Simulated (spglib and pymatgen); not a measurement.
In2S3: a form to analyse

```cif
data_In32S48
_chemical_formula_sum 'In32 S48'
_space_group_name_H-M_alt 'I41/amd :1'
_space_group_IT_number 141
_space_group_name_Hall 'I 4bw 2bw -1bw'
_cell_length_a 7.68000
_cell_length_b 7.68000
_cell_length_c 32.61953
_cell_angle_alpha 90.000
_cell_angle_beta 90.000
_cell_angle_gamma 90.000
loop_
_atom_site_label
_atom_site_type_symbol
_atom_site_symmetry_multiplicity
_atom_site_Wyckoff_symbol
_atom_site_fract_x
_atom_site_fract_y
_atom_site_fract_z
_atom_site_occupancy
In1 In 8 e 0.00000 0.00000 0.17050 1
In2 In 16 h 0.26851 0.00000 0.04290 1
In3 In 8 d 0.25000 0.00000 0.37500 1
S1 S 16 h 0.00000 0.22811 0.03803 1
S2 S 16 h 0.23861 0.00000 0.29701 1
S3 S 16 h 0.25675 0.00000 0.12432 1
```

Problem. List the strongest reflections for Mo Kα radiation (λ = 0.71073 Å).

Solution. Simulated powder pattern, Mo Kα, λ = 0.71073 Å (kinematic, ideal powder, no thermal factors, no anomalous dispersion; the 30 strongest lines at most, above 1 %, up to 2θ = 45°):

```json
[
 {"2θ (°)": "6.50", "d (Å)": "6.273", "I/Imax (%)": "42", "hkl": "(103)"},
 {"2θ (°)": "7.91", "d (Å)": "5.152", "I/Imax (%)": "15", "hkl": "(112)"},
 {"2θ (°)": "10.62", "d (Å)": "3.841", "I/Imax (%)": "25", "hkl": "(116)+(200)"},
 {"2θ (°)": "12.45", "d (Å)": "3.278", "I/Imax (%)": "47", "hkl": "(109)"},
 {"2θ (°)": "12.46", "d (Å)": "3.275", "I/Imax (%)": "100", "hkl": "(213)"},
 {"2θ (°)": "13.01", "d (Å)": "3.137", "I/Imax (%)": "15", "hkl": "(206)"},
 {"2θ (°)": "15.02", "d (Å)": "2.718", "I/Imax (%)": "23", "hkl": "(0 0 12)"},
 {"2θ (°)": "15.04", "d (Å)": "2.715", "I/Imax (%)": "44", "hkl": "(220)"},
 {"2θ (°)": "18.44", "d (Å)": "2.217", "I/Imax (%)": "7.2", "hkl": "(316)"},
 {"2θ (°)": "19.56", "d (Å)": "2.092", "I/Imax (%)": "20", "hkl": "(1 0 15)"},
 {"2θ (°)": "19.57", "d (Å)": "2.091", "I/Imax (%)": "12", "hkl": "(309)"},
 {"2θ (°)": "19.58", "d (Å)": "2.090", "I/Imax (%)": "39", "hkl": "(323)"},
 {"2θ (°)": "21.32", "d (Å)": "1.921", "I/Imax (%)": "77", "hkl": "(2 2 12)"},
 {"2θ (°)": "21.33", "d (Å)": "1.920", "I/Imax (%)": "39", "hkl": "(400)"},
 {"2θ (°)": "24.76", "d (Å)": "1.657", "I/Imax (%)": "7.9", "hkl": "(3 0 15)"},
 {"2θ (°)": "24.77", "d (Å)": "1.657", "I/Imax (%)": "14", "hkl": "(419)"},
 {"2θ (°)": "26.19", "d (Å)": "1.568", "I/Imax (%)": "16", "hkl": "(4 0 12)"},
 {"2θ (°)": "29.10", "d (Å)": "1.415", "I/Imax (%)": "11", "hkl": "(4 1 15)"},
 {"2θ (°)": "29.11", "d (Å)": "1.414", "I/Imax (%)": "19", "hkl": "(523)+(439)"},
 {"2θ (°)": "30.35", "d (Å)": "1.358", "I/Imax (%)": "12", "hkl": "(440)"},
 {"2θ (°)": "32.91", "d (Å)": "1.255", "I/Imax (%)": "11", "hkl": "(4 3 15)+(5 0 15)"},
 {"2θ (°)": "34.00", "d (Å)": "1.215", "I/Imax (%)": "7.2", "hkl": "(2 2 24)"},
 {"2θ (°)": "34.03", "d (Å)": "1.215", "I/Imax (%)": "6.5", "hkl": "(4 4 12)"},
 {"2θ (°)": "34.03", "d (Å)": "1.214", "I/Imax (%)": "6.3", "hkl": "(620)"},
 {"2θ (°)": "36.37", "d (Å)": "1.139", "I/Imax (%)": "9.6", "hkl": "(549)+(633)"},
 {"2θ (°)": "37.37", "d (Å)": "1.109", "I/Imax (%)": "11", "hkl": "(4 0 24)"},
 {"2θ (°)": "37.39", "d (Å)": "1.109", "I/Imax (%)": "23", "hkl": "(6 2 12)"},
 {"2θ (°)": "39.55", "d (Å)": "1.050", "I/Imax (%)": "7.0", "hkl": "(5 4 15)+(5 2 21)"},
 {"2θ (°)": "39.56", "d (Å)": "1.050", "I/Imax (%)": "6.3", "hkl": "(723)+(709)"},
 {"2θ (°)": "43.43", "d (Å)": "0.961", "I/Imax (%)": "6.4", "hkl": "(4 4 24)"}
]
```

Coordinates from mp-22216 of the Materials Project (computed, not measured). Worked out with spglib and pymatgen to 0.01 Å.
